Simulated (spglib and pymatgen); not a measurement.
```
CELL_PARAMETERS angstrom
      4.73309     0.00000     0.00000
      0.29350     4.96940     0.00000
      0.69604     0.26206     5.87916
ATOMIC_POSITIONS crystal
  Cu 0.50143 0.25304 0.33926
  Cu 0.49857 0.74696 0.66074
  W  0.99187 0.25314 0.82964
  W  0.00813 0.74686 0.17036
  O  0.74918 0.42729 0.64663
  O  0.25082 0.57271 0.35337
  O  0.78372 0.43049 0.11950
  O  0.21628 0.56951 0.88050
  O  0.27015 0.09223 0.61630
  O  0.72985 0.90777 0.38370
  O  0.21556 0.05642 0.09006
  O  0.78444 0.94358 0.90994
```

**Question.** Compute the reciprocal basis b1, b2, b3 (a_i·b_j = 2π δ_ij).

**Answer.** rows in 1/Å:
```
 1.3275  -0.0784  -0.1537
 0.0000   1.2644  -0.0564
 0.0000   0.0000   1.0687
```

Zone volume 1.794 Å⁻³.

**Question.** How many irreducible k-points remain of a Γ-centred 5×5×4 mesh, with time reversal?

**Answer.** 51 of 100.

The structure is the DFT-relaxed one (GGA, GGA+U or r2SCAN) of Materials Project entry mp-22773. (spglib and pymatgen; tolerance 0.01 Å.)
